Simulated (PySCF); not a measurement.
Gas-phase reaction: C₃H₄ (propyne) + 2 H₂O → CH₃OH + C₂H₄O (ethylene oxide)

Method: PySCF energies plus ideal-gas RRHO corrections (1 bar). The comparison is the NASA 1993 polynomial table, which mixes measured and estimated data. † marks an energy on the PBE0/def2-TZVP geometry and frequencies; other levels use their own. 6-31G* has spherical d functions here. All species are closed-shell singlets. The table's entry may be an old estimate for C₂H₄O (ethylene oxide) (not checked at source).

```tsv
level	ΔH°(298 K), kJ
table	45.6
BLYP/def2-TZVP†	?
HF/6-31G*	-27.2
HF/def2-TZVP†	?
PBE0/def2-TZVP	?
LDA/def2-TZVP†	-39.5
ωB97X-V/def2-TZVP†	-13.7
```

Question: Some entries are withheld; supply them.

Answer: 
- BLYP/def2-TZVP†, ΔH°(298 K), kJ: 31.7
- HF/def2-TZVP†, ΔH°(298 K), kJ: 29.5
- PBE0/def2-TZVP, ΔH°(298 K), kJ: -9.8
